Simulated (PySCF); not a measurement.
Method: PBE0-D4/def2-TZVP in PySCF. Gas-phase values, no solvent. One relaxed conformer stands for a flexible species; it need not be the lowest. Excitations are Tamm–Dancoff values on a coarser integration grid. The basis has no diffuse functions, so Rydberg states are missing or too high.

Reference species (SMILES): `C(=C(O)N)=O` (neutral, multiplicity 1).

```
Item                      Value
----------------------  -------
HOMO–LUMO gap           5.16 eV
S1 excitation (TDA)     3.07 eV
S1 oscillator strength    0.001
```

Changed species: `N#COCO`.

What does the change do to the HOMO–LUMO gap, S1 excitation (TDA) and S1 oscillator strength?

the HOMO–LUMO gap goes up by 3.88 eV, to 9.04 eV; the S1 excitation (TDA) rises by 4.30 eV, to 7.37 eV; the S1 oscillator strength stays essentially unchanged.
